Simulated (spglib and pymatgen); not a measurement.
```cif
data_Er4Ga4Rh4
_chemical_formula_sum 'Er4 Ga4 Rh4'
_space_group_name_H-M_alt 'Pnma'
_space_group_IT_number 62
_space_group_name_Hall '-P 2ac 2n'
_cell_length_a 6.71583
_cell_length_b 4.25633
_cell_length_c 7.70447
_cell_angle_alpha 90.000
_cell_angle_beta 90.000
_cell_angle_gamma 90.000
loop_
_atom_site_label
_atom_site_type_symbol
_atom_site_symmetry_multiplicity
_atom_site_Wyckoff_symbol
_atom_site_fract_x
_atom_site_fract_y
_atom_site_fract_z
_atom_site_occupancy
Er1 Er 4 c 0.02800 0.75000 0.31365 1
Ga1 Ga 4 c 0.34858 0.25000 0.43385 1
Rh1 Rh 4 c 0.23398 0.25000 0.11455 1
```

Q: Decompose the zone-centre vibrations into irreducible representations and say which are IR or Raman active.

A: Point group mmm, 12 atoms in the primitive cell, 36 modes. Γ = 6Ag + 3B1g + 6B2g + 3B3g + 3Au + 6B1u + 3B2u + 6B3u. Acoustic: B1u + B2u + B3u. IR active: 5B1u + 2B2u + 5B3u. Raman active: 6Ag + 3B1g + 6B2g + 3B3g. Silent: 3Au. (Labels as in phonopy's character tables, standard setting.)

The structure is the DFT-relaxed one (GGA, GGA+U or r2SCAN) of Materials Project entry mp-1103035. (spglib and pymatgen; tolerance 0.01 Å.)
